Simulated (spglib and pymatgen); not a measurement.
**Ti5O9: a form to analyse**

Space group P-1 (No. 2); a = 5.584 Å, b = 7.124 Å, c = 8.487 Å, α = 69.67°, β = 75.38°, γ = 71.45°

```json
[
 {"atom": "Ti", "site": "2i", "symmetry": "1", "x": "0.7281", "y": "0.3256", "z": "0.4238"},
 {"atom": "Ti", "site": "2i", "symmetry": "1", "x": "0.2828", "y": "0.1709", "z": "0.5820"},
 {"atom": "Ti", "site": "2i", "symmetry": "1", "x": "0.3476", "y": "0.6560", "z": "0.2039"},
 {"atom": "Ti", "site": "2i", "symmetry": "1", "x": "0.3488", "y": "0.1557", "z": "0.2069"},
 {"atom": "Ti", "site": "1a", "symmetry": "-1", "x": "0.0000", "y": "0.0000", "z": "0.0000"},
 {"atom": "Ti", "site": "1c", "symmetry": "-1", "x": "0.0000", "y": "0.5000", "z": "0.0000"},
 {"atom": "O", "site": "2i", "symmetry": "1", "x": "0.3126", "y": "0.4692", "z": "0.4581"},
 {"atom": "O", "site": "2i", "symmetry": "1", "x": "0.0719", "y": "0.1957", "z": "0.4194"},
 {"atom": "O", "site": "2i", "symmetry": "1", "x": "0.5850", "y": "0.1350", "z": "0.3674"},
 {"atom": "O", "site": "2i", "symmetry": "1", "x": "0.5921", "y": "0.1548", "z": "0.6749"},
 {"atom": "O", "site": "2i", "symmetry": "1", "x": "0.0168", "y": "0.1924", "z": "0.7610"},
 {"atom": "O", "site": "2i", "symmetry": "1", "x": "0.6251", "y": "0.1472", "z": "0.0208"},
 {"atom": "O", "site": "2i", "symmetry": "1", "x": "0.0817", "y": "0.1969", "z": "0.0812"},
 {"atom": "O", "site": "2i", "symmetry": "1", "x": "0.2597", "y": "0.4620", "z": "0.1366"},
 {"atom": "O", "site": "2i", "symmetry": "1", "x": "0.7167", "y": "0.5117", "z": "0.2035"}
]
```

### Question
List the spots of the zero-order Laue zone for the beam along [112].

### Answer
one of each Friedel pair, out to 0.93 1/Å (kinematic intensities, thin crystal, no double diffraction; above 0.5 % of the strongest):

```json
[
 {"hkl": "0 2 -1", "g (1/Å)": "0.367", "d (Å)": "2.722", "I (%)": "100"},
 {"hkl": "2 0 -1", "g (1/Å)": "0.422", "d (Å)": "2.369", "I (%)": "9.9"},
 {"hkl": "2 2 -2", "g (1/Å)": "0.569", "d (Å)": "1.757", "I (%)": "3.9"},
 {"hkl": "1 -3 1", "g (1/Å)": "0.583", "d (Å)": "1.715", "I (%)": "0.9"},
 {"hkl": "1 3 -2", "g (1/Å)": "0.597", "d (Å)": "1.675", "I (%)": "1.4"},
 {"hkl": "3 -1 -1", "g (1/Å)": "0.653", "d (Å)": "1.531", "I (%)": "3.4"},
 {"hkl": "0 4 -2", "g (1/Å)": "0.735", "d (Å)": "1.361", "I (%)": "3.1"},
 {"hkl": "3 -3 0", "g (1/Å)": "0.825", "d (Å)": "1.212", "I (%)": "26"},
 {"hkl": "2 -4 1", "g (1/Å)": "0.835", "d (Å)": "1.198", "I (%)": "2.1"},
 {"hkl": "4 0 -2", "g (1/Å)": "0.844", "d (Å)": "1.184", "I (%)": "26"},
 {"hkl": "2 4 -3", "g (1/Å)": "0.860", "d (Å)": "1.163", "I (%)": "5.1"},
 {"hkl": "4 -2 -1", "g (1/Å)": "0.909", "d (Å)": "1.100", "I (%)": "25"},
 {"hkl": "4 2 -3", "g (1/Å)": "0.932", "d (Å)": "1.073", "I (%)": "0.7"}
]
```

The structure is the DFT-relaxed one (GGA, GGA+U or r2SCAN) of Materials Project entry mp-748. By spglib and pymatgen, symprec 0.01 Å.
